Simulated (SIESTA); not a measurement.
SIESTA 5.4.2, DFT, PBE, numerical atomic orbitals DZP, PseudoDojo PBE standard norm-conserving (rewritten from UPF to PSML): RbScF4, supercell, atoms displaced (from the phase in space group 63, mp-1209160) (F8Sc2Rb2), 12 atoms. Basis and mesh were picked for this test and aren't claimed converged.

```yaml
cell: 6.79, 6.79, 8.01 Å; 90, 90, 144.8°
distance_to_the_nearest_atom: 1.90 to 2.79 Å
task: scf
k mesh: 4×4×2
PAO.BasisSize: DZP
PAO.EnergyShift: 0.01 Ry
MeshCutoff: 300 Ry
ElectronicTemperature: 300 K
MaxSCFIterations: 200
SCF.DM.Tolerance: 0.0001
Diag.ParallelOverK: true
SolutionMethod: diagon (default)
Diag.Algorithm: Divide-and-Conquer (default)
SCF.H.Tolerance: 0.001 eV (default)
SCF.Mixer.Variant: stable (default)
k-points: 23
basis_orbitals: 160
electrons: 96
real_space_mesh: 72×72×128
```

Settings of this run: SCF.Mixer.Method = Pulay, SCF.Mixer.Weight = 0.01, SCF.Mixer.History = 6, SCF.Mix = Hamiltonian, SCF.Mix.First = true, SCF.Mixer.Restart = 0; 2 ranks.

| iteration | FreeEng (eV) | dDmax | dHmax (eV) |
|---|---|---|---|
| 1 | -9481.846246 | 1.682938 | 7.419198 |
| 2 | -9482.122001 | 0.005432 | 7.268599 |
| 3 | -9487.602891 | 0.198367 | 1.493431 |
| 4 | -9487.781201 | 0.026121 | 1.142056 |
| 5 | -9487.809940 | 0.061623 | 1.028863 |
| 6 | -9487.741884 | 0.047812 | 1.052531 |
| 7 | -9487.782133 | 0.016453 | 1.184405 |
| 8 | -9487.901124 | 0.017918 | 0.248834 |
| 9 | -9487.902224 | 0.001250 | 0.204372 |
| 10 | -9487.904211 | 0.003508 | 0.022383 |
| 11 | -9487.904208 | 0.000052 | 0.023025 |
| 12 | -9487.904246 | 0.001010 | 0.007900 |
| 13 | -9487.904250 | 0.000134 | 0.006067 |
| 14 | -9487.904250 | 0.000150 | 0.005150 |
| 15 | -9487.904250 | 0.000038 | 0.005404 |
| 16 | -9487.904251 | 0.000045 | 0.005686 |
| 17 | -9487.904251 | 0.000141 | 0.003399 |
| 18 | -9487.904251 | 0.000003 | 0.003374 |
| 19 | -9487.904252 | 0.000110 | 0.002468 |
| 20 | -9487.904252 | 0.000004 | 0.002401 |
| 21 | -9487.904253 | 0.000185 | 0.000633 |
| 22 | -9487.904253 | 0.000001 | 0.000625 |

It converged after 22 SCF iterations.

Q: The cycle is slow. Which setting should be changed?

A: Several could match; the one computed here: SCF.Mixer.Weight = 0.5 (9 SCF iterations) or SCF.Mixer.Weight = 0.35 (9 SCF iterations) or SCF.Mixer.Weight = 0.25 (10 SCF iterations) or SCF.Mixer.Weight = 0.15 (12 SCF iterations), all else kept. The other changes of this size gave: SCF.Mixer.Weight = 0.05 (17). The first change moves the result by: energy equal as printed, forces (largest component) 0.059 meV/Å, pressure under 0.001 GPa. Counts are of single runs.
